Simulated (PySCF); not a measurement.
Gas-phase reaction: 4 SO₂ → 2 S₂O + 3 O₂

Energies from PySCF, thermal terms from the rigid-rotor harmonic-oscillator model, ideal gas at 1 bar. Table values come from the NASA 1993 polynomials. After a fit of one offset per element over all species, the range-separated, M06-2X, PBE0/def2-QZVP and CCSD(T)/def2-TZVPP enthalpies, where run, lie to one side of the table for S₂O (+20 kJ/mol): a fault of the table's entry, another state or a shared error of the levels is possible; this was not checked at source. † marks an energy on the PBE0/def2-TZVP geometry and frequencies; other levels use their own. 6-31G* has spherical d functions here. Open shells (unrestricted): O₂ (multiplicity 3); the rest are closed-shell singlets. The harmonic model lacks anharmonicity and excited electronic states, which grow with temperature; levels with a mode under 35 cm⁻¹ are left out. The table's entry may be an old estimate for S₂O (not checked at source).

```json
[
 {"level": "table", "ΔH°(298 K), kJ": "1074.4", "minus table": "-", "ΔG°(800 K), kJ": "945.9"},
 {"level": "BLYP/def2-TZVP†", "ΔH°(298 K), kJ": "935.5", "minus table": "-138.9", "ΔG°(800 K), kJ": "807.8"},
 {"level": "HF/6-31G*", "ΔH°(298 K), kJ": "543.8", "minus table": "-530.6", "ΔG°(800 K), kJ": "415.4"},
 {"level": "HF/def2-TZVP†", "ΔH°(298 K), kJ": "752.9", "minus table": "-321.5", "ΔG°(800 K), kJ": "625.2"},
 {"level": "PBE/def2-SVP", "ΔH°(298 K), kJ": "688.6", "minus table": "-385.8", "ΔG°(800 K), kJ": "562.8"},
 {"level": "PBE/def2-TZVP†", "ΔH°(298 K), kJ": "941.5", "minus table": "-132.9", "ΔG°(800 K), kJ": "813.8"},
 {"level": "PBE0/def2-QZVP†", "ΔH°(298 K), kJ": "959.8", "minus table": "-114.6", "ΔG°(800 K), kJ": "832.1"},
 {"level": "PBE0/def2-TZVP", "ΔH°(298 K), kJ": "929.9", "minus table": "-144.5", "ΔG°(800 K), kJ": "802.2"},
 {"level": "r2SCAN/def2-TZVP†", "ΔH°(298 K), kJ": "939.9", "minus table": "-134.5", "ΔG°(800 K), kJ": "812.2"}
]
```
